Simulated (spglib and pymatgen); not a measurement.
Space group Imma (No. 74); a = 7.285 Å, b = 7.425 Å, c = 10.556 Å, α = 90.00°, β = 90.00°, γ = 90.00°

```tsv
atom	site	symmetry	x	y	z
Cs	4e	mm2	0.0000	0.2500	0.6225
Ga	4a	2/m..	0.0000	0.0000	0.0000
Cu	4c	.2/m.	0.2500	0.2500	0.2500
F	4e	mm2	0.0000	0.7500	0.0630
F	4e	mm2	0.0000	0.2500	0.3187
F	16j	1	0.1878	0.0490	0.1197
```

**Question.** List all atoms of the conventional cell.

**Answer.** 36 atoms, in fractional coordinates:

```
atom       x       y       z
----  ------  ------  ------
Cs    0.0000  0.2500  0.6225
Cs    0.0000  0.7500  0.3775
Cs    0.5000  0.2500  0.8775
Cs    0.5000  0.7500  0.1225
Ga    0.0000  0.0000  0.0000
Ga    0.0000  0.5000  0.0000
Ga    0.5000  0.0000  0.5000
Ga    0.5000  0.5000  0.5000
Cu    0.2500  0.2500  0.2500
Cu    0.2500  0.7500  0.7500
Cu    0.7500  0.2500  0.2500
Cu    0.7500  0.7500  0.7500
F     0.0000  0.2500  0.9370
F     0.0000  0.7500  0.0630
F     0.5000  0.2500  0.5630
F     0.5000  0.7500  0.4370
F     0.0000  0.2500  0.3187
F     0.0000  0.7500  0.6813
F     0.5000  0.2500  0.1813
F     0.5000  0.7500  0.8187
F     0.1878  0.0490  0.1197
F     0.1878  0.4510  0.1197
F     0.1878  0.5490  0.8803
F     0.1878  0.9510  0.8803
F     0.3122  0.0490  0.3803
F     0.3122  0.4510  0.3803
F     0.3122  0.5490  0.6197
F     0.3122  0.9510  0.6197
F     0.6878  0.0490  0.3803
F     0.6878  0.4510  0.3803
F     0.6878  0.5490  0.6197
F     0.6878  0.9510  0.6197
F     0.8122  0.0490  0.1197
F     0.8122  0.4510  0.1197
F     0.8122  0.5490  0.8803
F     0.8122  0.9510  0.8803
```

Structure: Materials Project mp-1225926, relaxed with DFT. Worked out with spglib and pymatgen to 0.01 Å.
